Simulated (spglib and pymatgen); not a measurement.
ErTlPd structure problem

A powder of ErTlPd is hexagonal.

Simulated powder pattern, Co Kα, λ = 1.79026 Å (kinematic, ideal powder, no thermal factors, no anomalous dispersion; the 18 strongest lines at most, above 1 %, up to 2θ = 90°):

| 2θ (°) | I/Imax (%) |
|---|---|
| 26.70 | 4.9 |
| 38.86 | 100 |
| 41.30 | 46 |
| 42.00 | 59 |
| 47.14 | 40 |
| 50.47 | 18 |
| 57.24 | 18 |
| 57.45 | 10 |
| 62.69 | 7.0 |
| 64.44 | 4.0 |
| 64.95 | 9.8 |
| 71.04 | 4.6 |
| 71.53 | 5.6 |
| 73.00 | 19 |
| 77.22 | 19 |
| 77.87 | 31 |
| 85.46 | 7.2 |
| 89.71 | 7.3 |

Question: Assign Miller indices and find the cell.

Answer: Centring P, a = b = 7.755 Å, c = 3.737 Å, α = β = 90.00°, γ = 120.00°. Lines: 26.70° (1 1 -2 0), 38.86° (1 1 -2 1), 41.30° (2 1 -3 0), 42.00° (2 0 -2 1), 47.14° (3 0 -3 0), 50.47° (2 1 -3 1), 57.24° (0002), 57.45° (3 1 -4 0), 62.69° (2 2 -4 1), 64.44° (4 0 -4 0), 64.95° (3 1 -4 1), 71.04° (3 2 -5 0), 71.53° (4 0 -4 1), 73.00° (2 1 -3 2), 77.22° (3 0 -3 2), 77.87° (3 2 -5 1), 85.46° (3 1 -4 2), 89.71° (4 2 -6 0). The structure behind the pattern has space group P-62m (No. 189); the lines alone need not fix it.

Coordinates from mp-30609 of the Materials Project (computed, not measured). Analysis: spglib and pymatgen, 0.01 Å.
